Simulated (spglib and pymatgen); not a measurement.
## CdI₂: a form to analyse

CdI₂: trigonal, a = 4.3509 Å, b = 4.3509 Å, c = 93.1077 Å, α = 90.00°, β = 90.00°, γ = 120.00°.

### Question
Give the spacings of the planes (102) and (203) and the angle between them.

### Answer
d(102) = 3.756 Å, d(203) = 1.881 Å, angle between normals 1.2°; both lie in the zone [010].

### Question
Give the spacings of the planes (1 2 -2) and (102) and the angle between them.

### Answer
d(1 2 -2) = 1.424 Å, d(102) = 3.756 Å, angle between normals 41.4°; both lie in the zone [2 -2 -1].

### Question
Give the spacings of the planes (120) and (112) and the angle between them.

### Answer
d(120) = 1.424 Å, d(112) = 2.173 Å, angle between normals 11.2°; both lie in the zone [4 -2 -1].

The structure is the DFT-relaxed one (GGA, GGA+U or r2SCAN) of Materials Project entry mp-574663. Worked out with spglib and pymatgen to 0.01 Å.
